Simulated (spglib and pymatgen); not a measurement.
Space group Fm-3m (No. 225); a = 8.9172 Å, b = 8.9172 Å, c = 8.9172 Å, α = 90.00°, β = 90.00°, γ = 90.00°

```tsv
atom	site	symmetry	x	y	z
Cs	8c	-43m	0.2500	0.2500	0.2500
Al	4b	m-3m	0.5000	0.5000	0.5000
Tl	4a	m-3m	0.0000	0.0000	0.0000
H	24e	4m.m	0.0000	0.0000	0.2983
```

### Question
Describe the stacking of atomic layers parallel to (211) and the surface mesh of an ideal cut.

### Answer
Surface mesh 6.305 Å × 15.445 Å, angle 90.0°, area 97.39 Å². The stacking repeats (up to a lateral shift) every 1.820 Å. Layers (atoms within 0.1 Å grouped), per mesh:

```
layer  height (Å)      atoms  gap to next (Å)
-----  ----------  ---------  ---------------
1            0.00          H             0.35
2            0.35  Tl Al Cs2             0.35
3            0.70          H             0.38
4            1.09         H2             0.35
5            1.44         H2             0.38
```

Coordinates from mp-989575 of the Materials Project (computed, not measured). Analysis: spglib and pymatgen, 0.01 Å.
